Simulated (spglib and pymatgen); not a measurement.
Space group Fm-3m (No. 225); a = 5.040 Å, b = 5.040 Å, c = 5.040 Å, α = 90.00°, β = 90.00°, γ = 90.00°

```json
[
 {"atom": "Tb", "site": "4a", "symmetry": "m-3m", "x": "0.0000", "y": "0.0000", "z": "0.0000"}
]
```

Q: Expand the sites to the full conventional cell.

A: 4 atoms, in fractional coordinates:

```csv
atom,x,y,z
Tb,0.0000,0.0000,0.0000
Tb,0.0000,0.5000,0.5000
Tb,0.5000,0.0000,0.5000
Tb,0.5000,0.5000,0.0000
```

The structure is the DFT-relaxed one (GGA, GGA+U or r2SCAN) of Materials Project entry mp-7163. Worked out with spglib and pymatgen to 0.01 Å.
